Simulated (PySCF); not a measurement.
Stepwise substitution at one centre (Si F-Cl). Gas-phase values, no solvent. Strings in code marks are SMILES.

The HOMO from two functionals at the same geometries (PBE0-D3(BJ)/def2-TZVP), both in PySCF: PBE-D3(BJ)/def2-TZVP and ωB97X-D3(BJ)/def2-TZVP. 

| species | PBE-D3(BJ)/def2-TZVP (eV) |
|---|---|
| 0 of 4 F replaced by Cl (`F[Si](F)(F)F`) | -10.59 |
| 1 of 4 F replaced by Cl | -8.91 |
| 2 of 4 F replaced by Cl (`F[Si](F)(Cl)Cl`) | -8.45 |
| 3 of 4 F replaced by Cl (`F[Si](Cl)(Cl)Cl`) | -8.18 |
| 4 of 4 F replaced by Cl | -8.10 |

Question: What does ωB97X-D3(BJ)/def2-TZVP give for each?

Answer: 
- 0 of 4 F replaced by Cl (`F[Si](F)(F)F`): -15.40
- 1 of 4 F replaced by Cl: -12.99
- 2 of 4 F replaced by Cl (`F[Si](F)(Cl)Cl`): -12.42
- 3 of 4 F replaced by Cl (`F[Si](Cl)(Cl)Cl`): -12.11
- 4 of 4 F replaced by Cl: -12.03
Over these rows, drawn at random from the members with no instability flagged (it was tested for open shells, ions and some series alone), PBE minus ωB97X-D3(BJ): mean +4.15 eV, from +3.93 eV to +4.81 eV.
